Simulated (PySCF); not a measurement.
Gas-phase reaction: AgF + 2 Cl → AgCl + ClF

Computed with PySCF and rigid-rotor harmonic-oscillator thermochemistry at 1 bar. † marks an energy on the PBE0/def2-TZVP geometry and frequencies. MP2 freezes the core. Open shells (unrestricted): Cl (multiplicity 2); the rest are closed-shell singlets. Spin-orbit splitting is ignored; it lowers the true energy and changes the entropy of Cl. Ag: scalar-relativistic def2 core potential, no spin-orbit coupling. MP2 isn't extrapolated to the basis-set limit.

MP2/def2-SVP† gives ΔH°(298 K) = -186 kJ.

Problem. What do MP2/def2-TZVPP†, r2SCAN/def2-TZVP†, PBE0/def2-QZVP† give?

Solution. MP2/def2-TZVPP†: -233 kJ; r2SCAN/def2-TZVP†: -239 kJ; PBE0/def2-QZVP†: -240 kJ. For scale, ΔH°(298 K) is -186 kJ at this level, -247 kJ at ωB97M-V/def2-TZVP†, and runs from -342 to -79 kJ over the 18 levels computed.
